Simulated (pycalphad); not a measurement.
CALPHAD calculation (pycalphad, COST 507 light-alloy database (1999)), 1 atm. The database dates from 1999; later assessments differ in places, in temperatures and in the compounds included. Not assessed as a whole: an extrapolation from subsystems, which can miss ternary compounds. Phase fractions are per mole of atoms.

Question: Give the equilibrium state of Al-0.6Fe-1.59Cu-0.45Mg (at.%) at 570 K.

Answer: fcc, fraction 0.932, with <0.01 Fe, 0.21 Cu, 0.48 Mg at.%; ALCU_THETA, fraction 0.042, with no Fe, 33.1 Cu, no Mg at.%; AL13FE4, fraction 0.025, with 23.5 Fe, no Cu, no Mg at.%.

Question: Give the equilibrium state of Al-0.6Fe-1.59Cu-0.45Mg (at.%) at 490 K.

Answer: fcc, fraction 0.926, with <0.01 Fe, 0.06 Cu, 0.25 Mg at.%; ALCU_THETA, fraction 0.039, with no Fe, 33.3 Cu, no Mg at.%; AL13FE4, fraction 0.026, with 23.5 Fe, no Cu, no Mg at.%; SPHASE, fraction 0.009, with no Fe, 25.0 Cu, 25.0 Mg at.%.

Database names, with the compositions (at.%) that they take in these runs: AL13FE4: Al 76 Fe 24; ALCU_THETA: Al 67 Cu 32; SPHASE: Al 50 Cu 25 Mg 25. An entry "none" or "no" means that the model of the phase leaves that element out.
